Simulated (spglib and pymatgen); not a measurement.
Space group P6₃/mmc (No. 194); a = 5.6280 Å, b = 5.6280 Å, c = 12.2878 Å, α = 90.00°, β = 90.00°, γ = 120.00°

| atom | site | symmetry | x | y | z |
|---|---|---|---|---|---|
| K | 2a | -3m. | 0.0000 | 0.0000 | 0.0000 |
| K | 2c | -6m2 | 0.3333 | 0.6667 | 0.2500 |
| Te | 4f | 3m. | 0.6667 | 0.3333 | 0.1354 |

All K atoms are moved by 0.15 Å along [010], the rest is kept.

Q: Give the symmetry of the changed crystal and its independent sites.

A: Orthorhombic, point group mm2 (order 4, from 24), Pearson symbol oS16. (No energy is implied.) Sites in one of the equivalent settings:

Space group Ama2 (No. 40); a = 12.2878 Å, b = 9.7479 Å, c = 5.6280 Å, α = β = γ = 90.00°

| atom | site | symmetry | x | y | z |
|---|---|---|---|---|---|
| K | 4a | ..2 | 0.0000 | 0.0000 | 0.0267 |
| K | 4b | m.. | 0.2500 | 0.1667 | 0.5267 |
| Te | 8c | 1 | 0.1354 | 0.3333 | 0.0000 |

The structure is the DFT-relaxed one (GGA, GGA+U or r2SCAN) of Materials Project entry mp-2072. Worked out with spglib and pymatgen to 0.01 Å.
